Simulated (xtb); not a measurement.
Zr(OH)3(NH2) (H5NO3Zr), SMILES [NH2][Zr]([OH])([OH])[OH], multiplicity 1. All values are semi-empirical tight-binding results from xtb (GFN2-xTB unless named), good for trends rather than for accurate numbers. The structure is a stationary point at GFN2-xTB. The multiplicity is an assumed one; no other spin state was optimised. The structure was generated by enumeration; whether it is a known compound was not checked. The values are those of a single conformer.

For metal compounds this method's bond lengths and energies can be far off.

The point group as xtb finds it is Cs. The orbital gap is 3.42 eV and the zero-point energy is 34.4 kcal/mol. The G − E(el) at 298.15 K (modified RRHO) comes out as 11.6 kcal/mol.
